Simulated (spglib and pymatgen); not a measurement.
Space group Pnma (No. 62); a = 13.4845 Å, b = 7.8721 Å, c = 6.2995 Å, α = β = γ = 90.00°

```
atom  site  symmetry       x       y       z
----  ----  --------  ------  ------  ------
Dy      4a        -1  0.0000  0.0000  0.0000
Dy      4c       .m.  0.2663  0.2500  0.0058
Zn      4c       .m.  0.0920  0.2500  0.5894
S       4c       .m.  0.0902  0.2500  0.2269
S       4c       .m.  0.0690  0.7500  0.2581
S       8d         1  0.1682  0.0151  0.7550
```

### Question
List the strongest reflections for Co Kα radiation (λ = 1.79026 Å).

### Answer
Simulated powder pattern, Co Kα, λ = 1.79026 Å (kinematic, ideal powder, no thermal factors, no anomalous dispersion; the 30 strongest lines at most, above 1 %, up to 2θ = 90°):

| 2θ (°) | I/Imax (%) | hkl |
|---|---|---|
| 18.05 | 33 | (101) |
| 22.34 | 74 | (111) |
| 28.32 | 58 | (301) |
| 30.54 | 49 | (220) |
| 30.80 | 20 | (400) |
| 31.30 | 83 | (311) |
| 32.07 | 94 | (121) |
| 33.02 | 20 | (002) |
| 39.03 | 11 | (321) |
| 44.10 | 13 | (131) |
| 44.49 | 13 | (511) |
| 45.59 | 100 | (222) |
| 45.78 | 42 | (402) |
| 49.64 | 24 | (331) |
| 50.52 | 19 | (521) |
| 52.99 | 11 | (113) |
| 54.11 | 29 | (040) |
| 54.60 | 49 | (620) |
| 56.13 | 9.4 | (303) |
| 57.90 | 9.6 | (313) |
| 58.14 | 17 | (701) |
| 58.38 | 11 | (123) |
| 62.19 | 14 | (341) |
| 65.31 | 11 | (622) |
| 71.77 | 11 | (523) |
| 73.52 | 21 | (442) |
| 74.07 | 10 | (802) |
| 77.57 | 12 | (224) |
| 81.82 | 14 | (921) |
| 83.45 | 12 | (741) |

Coordinates from mp-1193407 of the Materials Project (computed, not measured). Analysis: spglib and pymatgen, 0.01 Å.
